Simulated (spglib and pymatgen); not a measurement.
```cif
data_C2Re4Si4Tb4
_chemical_formula_sum 'Tb4 Si4 Re4 C2'
_space_group_name_H-M_alt 'C2/m'
_space_group_IT_number 12
_space_group_name_Hall '-C 2y'
_cell_length_a 10.98555
_cell_length_b 4.00811
_cell_length_c 6.96731
_cell_angle_alpha 90.000
_cell_angle_beta 127.657
_cell_angle_gamma 90.000
loop_
_space_group_symop_operation_xyz
  'x, y, z'
  '-x, -y, -z'
  '-x, y, -z'
  'x, -y, z'
  'x+1/2, y+1/2, z'
  '-x+1/2, -y+1/2, -z'
  '-x+1/2, y+1/2, -z'
  'x+1/2, -y+1/2, z'
loop_
_atom_site_label
_atom_site_type_symbol
_atom_site_symmetry_multiplicity
_atom_site_Wyckoff_symbol
_atom_site_fract_x
_atom_site_fract_y
_atom_site_fract_z
_atom_site_occupancy
Tb1 Tb 4 i 0.07186 0.50000 0.30018 1
Si1 Si 4 i 0.14286 0.00000 0.68379 1
Re1 Re 4 i 0.20667 0.00000 0.09193 1
C1 C 2 a 0.00000 0.00000 0.00000 1
```

Question: Compute the powder pattern for Mo Kα radiation (λ = 0.71073 Å).

Answer: Simulated powder pattern, Mo Kα, λ = 0.71073 Å (kinematic, ideal powder, no thermal factors, no anomalous dispersion; the 30 strongest lines at most, above 1 %, up to 2θ = 45°):

| 2θ (°) | d (Å) | I/Imax (%) | hkl |
|---|---|---|---|
| 7.39 | 5.516 | 25 | (001) |
| 11.20 | 3.640 | 9.1 | (110) |
| 11.71 | 3.482 | 8.3 | (-2 0 2) |
| 11.74 | 3.474 | 16 | (-1 1 1) |
| 15.10 | 2.705 | 44 | (201) |
| 15.15 | 2.695 | 95 | (-3 1 1) |
| 15.24 | 2.680 | 13 | (-4 0 2) |
| 15.42 | 2.649 | 13 | (-4 0 1) |
| 16.14 | 2.532 | 100 | (-1 1 2) |
| 17.40 | 2.349 | 24 | (310) |
| 18.37 | 2.227 | 30 | (-4 0 3) |
| 20.43 | 2.004 | 31 | (020) |
| 22.09 | 1.855 | 6.8 | (311) |
| 22.52 | 1.820 | 10 | (-6 0 2)+(220) |
| 22.69 | 1.806 | 7.6 | (-5 1 3) |
| 24.48 | 1.676 | 7.4 | (-6 0 1) |
| 25.14 | 1.633 | 12 | (-2 0 4) |
| 25.50 | 1.610 | 22 | (221) |
| 25.74 | 1.596 | 18 | (510) |
| 27.51 | 1.495 | 21 | (113) |
| 27.60 | 1.490 | 19 | (-4 2 3) |
| 28.23 | 1.457 | 11 | (-7 1 3) |
| 29.78 | 1.383 | 7.1 | (-7 1 4) |
| 30.47 | 1.352 | 7.9 | (402) |
| 30.58 | 1.347 | 7.3 | (-6 2 2) |
| 31.34 | 1.316 | 9.4 | (-5 1 5) |
| 32.61 | 1.266 | 11 | (-2 2 4) |
| 32.92 | 1.254 | 11 | (-3 3 1) |
| 33.40 | 1.237 | 13 | (-1 3 2) |
| 36.96 | 1.121 | 8.6 | (422) |

Structure: Materials Project mp-1025189, relaxed with DFT. By spglib and pymatgen, symprec 0.01 Å.
